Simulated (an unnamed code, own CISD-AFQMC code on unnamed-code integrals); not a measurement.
H2Si2, SMILES `[Si]=[SiH2]` (lower singlet) (charge 0, multiplicity 1). This singlet lies 0.44 eV below the relaxed triplet at the level composite: frozen-core CCSD(T) with HF/cc-pVQZ and the correlation energy extrapolated as X^-3 from cc-pVTZ and cc-pVQZ, plus phaseless AFQMC minus CCSD(T) in cc-pVTZ // B3LYP-D3(BJ)/def2-TZVP (unnamed code), with a statistical error of ±0.01 eV.

Cartesian coordinates (Å):
SMILES: [SiH2]=[Si]
```xyz
4

Si     2.0622     0.0221     0.0095
Si    -0.1362    -0.0468    -0.0007
H     -0.9249    -1.3033    -0.0052
H     -1.0024     1.1576    -0.0037
```
Charge 0, spin multiplicity 1.

Frozen-core energies in cc-pVTZ from the unnamed code at a geometry from B3LYP-D3(BJ)/def2-TZVP; the HF reference has <S^2> = 0.00 (restricted, and unstable towards unrestricted orbitals) and the T1 diagnostic is 0.020.

| level | energy (Ha) | difference from CCSDT(Q) (mHa) |
|---|---|---|
| HF | -578.94153 | 263.67 |
| MP2 | -579.15130 | 53.90 |
| CCSD | -579.18961 | 15.59 |
| CCSD(T) | -579.20254 | 2.66 |
| CCSDT | -579.20413 | 1.07 |
| phaseless AFQMC, CISD trial (own CISD-AFQMC code on the unnamed code integrals; ±0.35 mHa) | -579.20462 | 0.58 |
| CCSDT(Q) | -579.20520 | 0.00 |
